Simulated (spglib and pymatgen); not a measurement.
```cif
data_O20V8
_chemical_formula_sum 'V8 O20'
_space_group_name_H-M_alt 'Pnma'
_space_group_IT_number 62
_space_group_name_Hall '-P 2ac 2n'
_cell_length_a 9.98433
_cell_length_b 3.57243
_cell_length_c 9.97151
_cell_angle_alpha 90.000
_cell_angle_beta 90.000
_cell_angle_gamma 90.000
loop_
_atom_site_label
_atom_site_type_symbol
_atom_site_symmetry_multiplicity
_atom_site_Wyckoff_symbol
_atom_site_fract_x
_atom_site_fract_y
_atom_site_fract_z
_atom_site_occupancy
V1 V 4 c 0.12520 0.75000 0.01538 1
V2 V 4 c 0.07043 0.25000 0.60480 1
O1 O 4 c 0.00388 0.75000 0.25344 1
O2 O 4 c 0.43663 0.25000 0.04329 1
O3 O 4 c 0.07092 0.25000 0.03547 1
O4 O 4 c 0.29021 0.25000 0.38012 1
O5 O 4 c 0.24414 0.25000 0.63977 1
```

Q: With the formal charges V +5, O -2, give the electrostatic site potentials and the Ewald energy per formula unit.

A: Ewald energy -404.70 eV per V2O5 (-39047 kJ/mol). Potentials: V (4c at 0.125, 0.750, 0.015) -53.26 V, V (4c at 0.070, 0.250, 0.605) -51.32 V, O (4c at 0.004, 0.750, 0.253) 24.71 V, O (4c at 0.437, 0.250, 0.043) 35.04 V, O (4c at 0.071, 0.250, 0.035) 31.66 V, O (4c at 0.290, 0.250, 0.380) 23.65 V, O (4c at 0.244, 0.250, 0.640) 28.18 V (zero of potential: the cell average). This is the point-charge term alone, without repulsion, polarisation or covalency.

The structure is the DFT-relaxed one (GGA, GGA+U or r2SCAN) of Materials Project entry mp-25288. Worked out with spglib and pymatgen to 0.01 Å.
